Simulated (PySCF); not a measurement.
Gas-phase reaction: 3 CHF + C₃H₆ (cyclic) ⇌ 3 HF + C₆H₆

Computed with PySCF (xtb for GFN2) and rigid-rotor harmonic-oscillator thermochemistry at 1 bar. † marks an energy on the PBE0/def2-TZVP geometry and frequencies; other levels use their own. MP2 and CCSD(T) freeze the core. 6-31G* has spherical d functions here. All species are closed-shell singlets. B3LYP is the form with VWN-RPA correlation. CHF: computed as isolated molecules; such fragments, hydroxides, amides, oligomers or adducts are transient or little studied in the gas. MP2 isn't extrapolated to the basis-set limit. CCSD(T) isn't extrapolated to the basis-set limit.

```csv
level,"ΔH°(298 K), kJ"
B3LYP/def2-TZVP†,-1179
BLYP/def2-TZVP†,…
CCSD(T)/def2-SVP†,…
GFN2-xTB,…
HF/6-31G*,-997
M06-2X/def2-TZVP†,-1187
MP2/def2-TZVPP†,-1319
PBE/def2-SVP,-1162
PBE/def2-TZVP†,-1209
r2SCAN/def2-TZVP†,…
```

**Question.** Fill in the missing entries.

**Answer.** 
- BLYP/def2-TZVP†, ΔH°(298 K), kJ: -1153
- CCSD(T)/def2-SVP†, ΔH°(298 K), kJ: -1166
- GFN2-xTB, ΔH°(298 K), kJ: -1095
- r2SCAN/def2-TZVP†, ΔH°(298 K), kJ: -1234
